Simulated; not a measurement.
BrGeH3Zn, SMILES [GeH3][Zn][Br].

Geometry: ωB97X-D3(BJ)/def2-SVP. The structure was generated by enumeration; whether it is a known compound was not checked.

Two levels are set side by side: PBE/def2-SVPD and CAM-B3LYP/def2-SVPD. Energy differences of separate SCF runs at the same geometry; the states with an electron removed or added have multiplicity 2 and 2. Differences are taken from unrounded values.

| quantity | CAM-B3LYP | PBE | PBE minus CAM-B3LYP |
|---|---|---|---|
| vertical ionisation energy (eV) | 10.27 | 9.86 | -0.40 |
| vertical singlet–triplet gap (eV) | 5.42 | 5.08 | -0.34 |
